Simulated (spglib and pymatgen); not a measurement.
A powder of CeAs2Au is tetragonal.

Simulated powder pattern, Cu Kα, λ = 1.54184 Å (kinematic, ideal powder, no thermal factors, no anomalous dispersion; the 18 strongest lines at most, above 1 %, up to 2θ = 90°):

```json
[
 {"2θ (°)": "8.80", "I/Imax (%)": "47"},
 {"2θ (°)": "17.66", "I/Imax (%)": "5.0"},
 {"2θ (°)": "23.40", "I/Imax (%)": "5.6"},
 {"2θ (°)": "28.07", "I/Imax (%)": "7.6"},
 {"2θ (°)": "32.09", "I/Imax (%)": "7.4"},
 {"2θ (°)": "34.56", "I/Imax (%)": "4.9"},
 {"2θ (°)": "35.72", "I/Imax (%)": "100"},
 {"2θ (°)": "35.75", "I/Imax (%)": "18"},
 {"2θ (°)": "41.15", "I/Imax (%)": "6.2"},
 {"2θ (°)": "42.18", "I/Imax (%)": "6.4"},
 {"2θ (°)": "44.11", "I/Imax (%)": "31"},
 {"2θ (°)": "45.07", "I/Imax (%)": "4.4"},
 {"2θ (°)": "47.89", "I/Imax (%)": "5.4"},
 {"2θ (°)": "58.02", "I/Imax (%)": "18"},
 {"2θ (°)": "64.15", "I/Imax (%)": "10"},
 {"2θ (°)": "64.22", "I/Imax (%)": "8.4"},
 {"2θ (°)": "75.64", "I/Imax (%)": "23"},
 {"2θ (°)": "75.66", "I/Imax (%)": "8.2"}
]
```

Problem. Index the lines and give the lattice centring and cell parameters.

Solution. Centring P, a = b = 4.106 Å, c = 10.045 Å, α = β = γ = 90.00°. Lines: 8.80° (001), 17.66° (002), 23.40° (101), 28.07° (102), 32.09° (111), 34.56° (103), 35.72° (112), 35.75° (004), 41.15° (113), 42.18° (104), 44.11° (200), 45.07° (201), 47.89° (114), 58.02° (204), 64.15° (220), 64.22° (116), 75.64° (312), 75.66° (224). The structure behind the pattern has space group P4/nmm, origin choice 1 (No. 129); the lines alone need not fix it.

Structure: Materials Project mp-1226657, relaxed with DFT. Analysis: spglib and pymatgen, 0.01 Å.
